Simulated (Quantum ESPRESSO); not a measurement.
**Input and output of a self-consistent single point for AlAs (F-43m, 2 atoms in the cell) (Quantum ESPRESSO)**

Computed with PBEsol, PseudoDojo standard norm-conserving (PBESOL) pseudopotentials (plane waves; Quantum ESPRESSO).

The input file:

```fortran
&CONTROL
  calculation = 'scf'
  prefix = 'scf'
  outdir = './tmp'
  pseudo_dir = './'
  tprnfor = .true.
  tstress = .true.
/
&SYSTEM
  ibrav = 0
  nat = 2
  ntyp = 2
  ecutwfc = 85
  occupations = 'smearing'
  smearing = 'fermi-dirac'
  degauss = 0.0036749
/
&ELECTRONS
  conv_thr = 1.0e-11
  mixing_beta = 0.3
/
ATOMIC_SPECIES
Al    26.9815  Al.upf
As    74.9216  As.upf
ATOMIC_POSITIONS {alat}
Al    0.000000000    0.000000000    0.000000000
As    0.353553391    0.353553391    0.353553391
K_POINTS {automatic}
8 8 8  0 0 0
CELL_PARAMETERS {angstrom}
   0.000000000     2.844150000     2.844150000
   2.844150000     0.000000000     2.844150000
   2.844150000     2.844150000     0.000000000
```

Output, abridged:

```
     Message from routine setup:
     using ibrav=0 with symmetry is DISCOURAGED, use correct ibrav instead
     G-vector sticks info
     --------------------
     sticks:   dense  smooth     PW     G-vecs:    dense   smooth      PW
     Sum        1369    1369    385                32935    32935    5065

     bravais-lattice index     =            0
     lattice parameter (alat)  =       7.6009  a.u.
     unit-cell volume          =     310.5161 (a.u.)^3
     number of atoms/cell      =            2
     number of atomic types    =            2
     number of electrons       =        18.00
     number of Kohn-Sham states=           13
     kinetic-energy cutoff     =      85.0000  Ry
     charge density cutoff     =     340.0000  Ry
     scf convergence threshold =      1.0E-11
     mixing beta               =       0.3000
     number of iterations used =            8  plain     mixing
     Exchange-correlation= PBESOL
                           (   1   4  10   8   0   0   0)

     crystal axes: (cart. coord. in units of alat)
               a(1) = (   0.000000   0.707107   0.707107 )
               a(2) = (   0.707107   0.000000   0.707107 )
               a(3) = (   0.707107   0.707107   0.000000 )

     reciprocal axes: (cart. coord. in units 2 pi/alat)
               b(1) = ( -0.707107  0.707107  0.707107 )
               b(2) = (  0.707107 -0.707107  0.707107 )
               b(3) = (  0.707107  0.707107 -0.707107 )

     ./Al.upf
     Pseudo is Norm-conserving + core correction, Zval =  3.0
     Using radial grid of 1876 points,  6 beta functions with:

     ./As.upf
     Pseudo is Norm-conserving + core correction, Zval = 15.0
     Using radial grid of 1342 points,  6 beta functions with:

     atomic species   valence    mass     pseudopotential
     Al                3.00    26.98150     Al( 1.00)
     As               15.00    74.92160     As( 1.00)

     24 Sym. Ops. (no inversion) found

   Cartesian axes

     site n.     atom                  positions (alat units)
         1        Al     tau(   1) = (   0.0000000   0.0000000   0.0000000  )
         2        As     tau(   2) = (   0.3535534   0.3535534   0.3535534  )

     number of k points=    29  Fermi-Dirac smearing, width (Ry)=  0.0037
                       cart. coord. in units 2pi/alat
        k(    1) = (   0.0000000   0.0000000   0.0000000), wk =   0.0039062
        k(    2) = (   0.0883883   0.0883883  -0.0883883), wk =   0.0312500
        k(    3) = (   0.1767767   0.1767767  -0.1767767), wk =   0.0312500
   [... 26 lines left out ...]

     Dense  grid:    32935 G-vectors     FFT dimensions: (  45,  45,  45)

     Initial potential from superposition of free atoms

     starting charge      17.9974, renormalised to      18.0000

     Self-consistent Calculation

     iteration #  1     ecut=    85.00 Ry     beta= 0.30
     Davidson diagonalization with overlap
     ethr =  1.00E-02,  avg # of iterations =  4.4

     Threshold (ethr) on eigenvalues was too large:
     Diagonalizing with lowered threshold

     Davidson diagonalization with overlap
     ethr =  3.35E-04,  avg # of iterations =  3.1

     total energy              =    -216.57184520 Ry
     estimated scf accuracy    <       0.06119341 Ry

     iteration #  2     ecut=    85.00 Ry     beta= 0.30
     Davidson diagonalization with overlap
     ethr =  3.40E-04,  avg # of iterations =  1.0

     total energy              =    -216.56868486 Ry
     estimated scf accuracy    <       0.01854999 Ry

     iteration #  3     ecut=    85.00 Ry     beta= 0.30
     Davidson diagonalization with overlap
     ethr =  1.03E-04,  avg # of iterations =  2.1

     total energy              =    -216.56985473 Ry
     estimated scf accuracy    <       0.00178410 Ry

   [... 8 blocks of this kind left out ...]

     iteration # 12     ecut=    85.00 Ry     beta= 0.30
     Davidson diagonalization with overlap
     ethr =  1.58E-13,  avg # of iterations =  2.0

     total energy              =    -216.56998131 Ry
     estimated scf accuracy    <          1.2E-11 Ry

     iteration # 13     ecut=    85.00 Ry     beta= 0.30
     Davidson diagonalization with overlap
     ethr =  1.00E-13,  avg # of iterations =  2.0

     End of self-consistent calculation

          k = 0.0000 0.0000 0.0000 (  4111 PWs)   bands (ev):

   -28.2243 -28.2243 -28.2243 -28.2130 -28.2130  -5.5691   6.2451   6.2451
     6.2451   8.0838  10.4891  10.4891  10.4891

          k = 0.0884 0.0884-0.0884 (  4095 PWs)   bands (ev):

   -28.2242 -28.2241 -28.2241 -28.2130 -28.2130  -5.4190   4.7995   6.0860
     6.0860   8.8766  10.7674  10.7674  10.8516

   [... 27 blocks of this kind left out ...]

     the Fermi energy is     6.9280 ev

!    total energy              =    -216.56998131 Ry
     estimated scf accuracy    <          1.1E-13 Ry
     smearing contrib. (-TS)   =      -0.00000000 Ry
     internal energy E=F+TS    =    -216.56998131 Ry

     The total energy is F=E-TS. E is the sum of the following terms:
     one-electron contribution =    -136.04764016 Ry
     hartree contribution      =      75.17859131 Ry
     xc contribution           =     -49.17968351 Ry
     ewald contribution        =    -106.52124895 Ry

     convergence has been achieved in  13 iterations

     Forces acting on atoms (cartesian axes, Ry/au):

     atom    1 type  1   force =     0.00000000   -0.00000000    0.00000000
     atom    2 type  2   force =    -0.00000000   -0.00000000   -0.00000000

     Total force =     0.000000     Total SCF correction =     0.000000

          total   stress  (Ry/bohr**3)                   (kbar)     P=       -5.26
  -0.00003574  -0.00000000  -0.00000000           -5.26       -0.00       -0.00
  -0.00000000  -0.00003574  -0.00000000           -0.00       -5.26       -0.00
  -0.00000000  -0.00000000  -0.00003574           -0.00       -0.00       -5.26

   JOB DONE.
```

The run converged in 13 iterations.

The starting cell has typed, rounded lattice constants, without a prior relaxation at this level. Its lattice was rescaled by up to half a per cent.

Cost on one core of a shared machine: roughly 30 s.
